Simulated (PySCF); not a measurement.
Gas-phase reaction: 3 SnH3Cl + 5 O2 = SnHCl3 + Sn2O2 + 4 H2O2

Method: PySCF energies (xtb for GFN2) plus ideal-gas RRHO corrections (1 bar). † marks an energy on the PBE0/def2-TZVP geometry and frequencies; other levels use their own. CCSD(T) freezes the core. Open shells (unrestricted): O2 (multiplicity 3); the rest are closed-shell singlets. GFN2 has no spin-polarisation term. B3LYP is the form with VWN-RPA correlation. Sn: scalar-relativistic def2 core potential, no spin-orbit coupling. SnH3Cl, SnHCl3, Sn2O2: computed as isolated molecules; such fragments, hydroxides, amides, oligomers or adducts are transient or little studied in the gas. CCSD(T) isn't extrapolated to the basis-set limit. Warning, point group unlike the PBE0 one: H2O2 (GFN2-xTB).

| level | ΔH°(298 K), kJ |
|---|---|
| B3LYP/def2-TZVP† | -920 |
| CCSD(T)/def2-SVP† | -818 |
| GFN2-xTB | … |
| HF/def2-TZVP† | … |
| M06-2X/def2-TZVP† | … |
| PBE/def2-SVP | -803 |
| PBE0/def2-QZVP† | … |
| PBE0/def2-SVP† | -783 |
| PBE0/def2-TZVP | -891 |
| LDA/def2-TZVP† | -1112 |

Question: Complete the blanks.

Answer: 
- GFN2-xTB, ΔH°(298 K), kJ: -2335
- HF/def2-TZVP†, ΔH°(298 K), kJ: -502
- M06-2X/def2-TZVP†, ΔH°(298 K), kJ: -1048
- PBE0/def2-QZVP†, ΔH°(298 K), kJ: -942
